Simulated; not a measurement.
# Quick settings and what they miss: Re3Pt (P1, 8 atoms in the cell)

Self-consistent single point.

```
Re3Pt
1.0
    5.56408     0.00000     0.00000
   -2.78204     4.81863     0.00000
    0.00000     0.00000     4.41307
Re Pt
6 2
Cartesian
 -0.01722   1.51987   1.11647
  2.80058   3.31538   3.29531
  4.21990   0.79931   3.33589
 -1.48784   4.02753   1.09377
  1.46172   4.04382   1.07653
  1.33693   0.75179   3.31690
  0.04516   3.22654   3.28887
  2.76892   1.59031   1.12855
```

Computed with PBEsol, default PAW files made with PBE (plane waves).

Base settings: basis.ecutwfc = 30.9 Ry; kpoints.mp_grid.grid = 4 4 5; hamiltonian.xc = pbesol; hamiltonian.pseudopotentials = {kind: paw} (the program's default PAW files); scf.occupations.method = cold; scf.occupations.width = 0.0073 Ry.

Tight run (finer mesh or higher cutoff; not a proven limit): basis.ecutwfc: 30.9 Ry → 43.4 Ry; kpoints.mp_grid.grid: 4 4 5 → 6 6 7; scf.convergence.dr2_threshold: default (1e-07 eV) → 1e-09 eV. It gave Fermi level (on the code's own zero) 24.09 eV; pressure -6.01 GPa; largest force (vector length) 0.817 eV/Å.

Quick runs, as changes from the base:
- A: the base itself
- B: kpoints.mp_grid.grid: 4 4 5 → 4 4 4
- C: basis.ecutwfc: 30.9 Ry → 18.4 Ry; kpoints.mp_grid.grid: 4 4 5 → 3 3 3; scf.convergence.dr2_threshold: default (1e-07 eV) → 0.0001 eV
- D: basis.ecutwfc: 30.9 Ry → 18.4 Ry; kpoints.mp_grid.grid: 4 4 5 → 1 1 1; scf.occupations.method: cold → methfessel_paxton; scf.occupations.width: 0.0073 Ry → 0.01 Ry; kpoints.mp_grid.shift: default → 0.5 0.5 0.5

Energies are extrapolated to zero smearing width, which holds to low order in the width alone.

The count of work is k-points × plane waves × bands × iterations; it is no time. 

Pressures in the table are the program's without its Pulay estimate, at a fixed set of plane waves; the tight run's value above holds the estimate.

The starting cell comes from a database of computed structures (which also holds hypothetical and non-ambient phases and stackings), without a prior relaxation at this level. Its atoms were displaced at random from the sites of space group no. 194. Spin polarisation is off. In the base run, with a pressure of about -6 GPa the cell is away from its equilibrium volume at this level.

```tsv
run	energy less tight (meV/atom)	pressure less tight (GPa)	largest miss in a force vector (eV/Å)	count of work / tight
A	3.3	0.01	0.135	0.15
B	18.8	0.00	0.124	0.13
C	1088.3	-77.59	0.464	0.019
D	909.6	-84.08	2.911	0.0024
```

Among the runs at the tight run's level, the energy misses run from 3.3 to 1088.3 meV/atom.

Left out of this page: 2 runs of the series outside the window shown, repeating another row's setting, or not comparable.

Keys are those of the program.
